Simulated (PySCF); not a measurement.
All values below come from PBE-D3(BJ)/def2-TZVP // BP86-D3(BJ)/def2-SVP run with PySCF 2.14.0. Isolated molecules, 0 K electronic values unless said otherwise. 

Reference species: [Mo(F)2(CH3)4] (neutral, multiplicity 1).

* **HOMO–LUMO gap**: 2.89 eV
* **coordination number**: 6
* **LUMO**: -3.88 eV
* **HOMO**: -6.78 eV

Changed species: [Mo(F)6] (0 of 6 F replaced by CH3; the reference has 4 of 6 F replaced by CH3).

**Question.** What does the change do to the HOMO–LUMO gap, coordination number, LUMO and HOMO?

**Answer.** the HOMO–LUMO gap rises by 1.44 eV, to 4.33 eV; the coordination number is nearly the same; the LUMO falls by 2.47 eV, to -6.35 eV; the HOMO falls by 3.90 eV, to -10.68 eV.
